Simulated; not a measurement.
A self-consistent single point of KI (I4mm, 2 atoms in the cell) with the unnamed code.

Method of the run: LDA (PW92), default PAW files made with PBE (plane waves; the unnamed code).

The change in words: 1 x 1 x 1 supercell, one K atom moved by 0.02 angstrom along z. Reference geometry:
```
CELL_PARAMETERS angstrom
      0.00000     3.51733     3.51733
      3.51733     0.00000     3.51733
      3.51733     3.51733     0.00000
ATOMIC_POSITIONS crystal
  K  0.00000 0.00000 0.00000
  I  0.50000 0.50000 0.50000
```

Reference input (self-consistent single point, DFT, LDA (PW92), plane waves, default PAW files made with PBE): basis.ecutwfc = 420 eV; kpoints.mp_grid.grid = 6 6 6; hamiltonian.xc = lda; hamiltonian.pseudopotentials = {kind: paw} (the program's default PAW files); scf.occupations.method = fermi_dirac; scf.occupations.width = 0.05 eV. This run's input differs from it in these lines:

```diff
@@ -6,3 +6,3 @@
   atoms:
-    - { symbol: K, position: [0.00000000, 0.00000000, 0.00000000] }
+    - { symbol: K, position: [0.00284300, 0.00284300, -0.00284300] }
     - { symbol: I, position: [0.50000000, 0.50000000, 0.50000000] }
```

Output (repeated stretches shortened):

```
SCF iter   1: F=—  HF=-8855.067846 eV  |F-HF|=—  |Δ(HF+E_count)|=         —  Δρ=4.37e-3  dr2=7.81e-3  ethr=1.77e-3  ⟨swp⟩=7.2  Hψ=3068  notcnv=0
all-band conjugate gradients solve this SCF's bands
preconditioner: auto → none
SCF iter   2: F=—  HF=-8855.065302 eV  |F-HF|=—  |Δ(HF+E_count)|=   2.54e-3  Δρ=2.16e-3  dr2=1.53e-3  ethr=3.00e-5  ⟨swp⟩=2.1  Hψ=1034  notcnv=0
SCF iter   3: F=—  HF=-8855.065094 eV  |F-HF|=—  |Δ(HF+E_count)|=   2.08e-4  Δρ=2.80e-4  dr2=8.24e-5  ethr=5.90e-6  ⟨swp⟩=2.2  Hψ=901  notcnv=0
SCF iter   4: F=—  HF=-8855.065054 eV  |F-HF|=—  |Δ(HF+E_count)|=   4.01e-5  Δρ=5.41e-5  dr2=5.55e-6  ethr=3.17e-7  ⟨swp⟩=2.0  Hψ=900  notcnv=0
SCF iter   5: F=—  HF=-8855.065052 eV  |F-HF|=—  |Δ(HF+E_count)|=   1.61e-6  Δρ=1.38e-5  dr2=1.14e-7  ethr=2.13e-8  ⟨swp⟩=2.0  Hψ=630  notcnv=0
SCF iter   6: F=-8855.065052 eV  HF=-8855.065052 eV  |F-HF|=2.69e-10  |Δ(HF+E_count)|=   8.36e-8  Δρ=2.32e-6  dr2=2.01e-9  ethr=3.85e-10  ⟨swp⟩=6.9  Hψ=2376  notcnv=0
SCF 1 converged in 6 iterations: F = -8855.065052 eV  dr2 = 2.01e-9
Free energy (F): -8855.065052 eV
Internal energy: -8855.065052 eV  (E = F + TS)
E sigma→0 (E₀):  -8855.065052 eV
Fermi energy:    3.968894 eV
--- Forces (eV/Å), atoms counted from 1 ---
  atom   1  K     -0.00000000    -0.00000000    -0.01819071
  atom   2  I     -0.00000000    -0.00000000     0.01819420
--- Stress (GPa, compression-positive) ---
       -1.191533       0.000000       0.000000
        0.000000      -1.191533      -0.000000
        0.000000       0.000000      -1.185767
  P = ⅓ Tr σ = -1.1896 GPa (-11.896 kbar)
  The stress holds the Pulay correction. Without it, at fixed plane waves, as pw.x and ABINIT print it: P = -1.2052 GPa
```

The run converged in 6 iterations. Against the reference run the free energy is nearly the same (within 1 meV/atom), the pressure stays at -1.19 GPa, the largest force goes from 0.000 to 0.018 eV/Å and the gap on the mesh stays at 3.636 eV.

The starting cell has typed, rounded lattice constants, without a prior relaxation at this level. Its lattice was rescaled by up to half a per cent. For this run, on top of that: 1 x 1 x 1 supercell, one K atom moved by 0.02 angstrom along z. Spin-orbit coupling is off. The unnamed code's pressure includes its estimate of the finite-basis (Pulay) stress.

Keys are those of the unnamed code.
